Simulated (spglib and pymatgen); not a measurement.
Simulated powder pattern, Cu Kα, λ = 1.54184 Å (kinematic, ideal powder, no thermal factors, no anomalous dispersion; the 14 strongest lines at most, above 1 %, up to 2θ = 90°):

```csv
2θ (°),I/Imax (%)
13.46,22
21.17,26
24.13,66
24.53,80
24.81,85
27.88,38
32.99,28
34.67,80
34.88,85
35.17,100
43.11,53
51.55,21
62.65,23
63.05,29
```

Problem. Pick the candidate that matches the pattern.
A) Ba2ZnN2, I4/mmm (No. 139), a = b = 4.1967 Å, c = 12.9837 Å, α = β = γ = 90.00°
B) La2ZnBi4, P-4m2 (No. 115), a = b = 4.6101 Å, c = 10.2248 Å, α = β = γ = 90.00°
C) Ba2ZnBi2, Ibam (No. 72), a = 7.3774 Å, b = 14.5178 Å, c = 7.1766 Å, α = β = γ = 90.00°
D) Ba2ZnSb2, Ibam (No. 72), a = 7.2673 Å, b = 14.2829 Å, c = 7.0346 Å, α = β = γ = 90.00°

Solution. C, Ba2ZnBi2, Ibam (No. 72), a = 7.3774 Å, b = 14.5178 Å, c = 7.1766 Å, α = β = γ = 90.00°

Other candidates: Ba2ZnN2, DFT-relaxed, Materials Project mp-9307; La2ZnBi4, DFT-relaxed, Materials Project mp-1223052; Ba2ZnSb2, DFT-relaxed, Materials Project mp-1079149.

Coordinates from mp-1079130 of the Materials Project (computed, not measured). Analysis: spglib and pymatgen, 0.01 Å.
